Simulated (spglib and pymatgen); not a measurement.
Space group P4/nmm, origin choice 1 (No. 129); a = b = 12.738 Å, c = 5.947 Å, α = β = γ = 90.00°

```json
[
 {"atom": "Te", "site": "2c", "symmetry": "4mm", "x": "0.0000", "y": "0.5000", "z": "0.0884"},
 {"atom": "I", "site": "8i", "symmetry": ".m.", "x": "0.0000", "y": "0.2661", "z": "0.0961"},
 {"atom": "I", "site": "2c", "symmetry": "4mm", "x": "0.5000", "y": "0.0000", "z": "0.4079"},
 {"atom": "I", "site": "4f", "symmetry": "2mm.", "x": "0.0000", "y": "0.0000", "z": "0.2454"}
]
```

What layers does a cut along (001) meet, and what is the surface unit cell?

Surface mesh 12.738 Å × 12.738 Å, angle 90.0°, area 162.26 Å². The stacking repeats (up to a lateral shift) every 5.947 Å. Layers (atoms within 0.1 Å grouped), per mesh:

| layer | height (Å) | atoms | gap to next (Å) |
|---|---|---|---|
| 1 | 0.00 | I | 0.97 |
| 2 | 0.97 | I2 | 0.90 |
| 3 | 1.86 | I4 Te | 1.12 |
| 4 | 2.99 | Te I4 | 0.90 |
| 5 | 3.89 | I2 | 0.97 |
| 6 | 4.85 | I | 1.10 |

The structure is the DFT-relaxed one (GGA, GGA+U or r2SCAN) of Materials Project entry mp-725294. (spglib and pymatgen; tolerance 0.01 Å.)
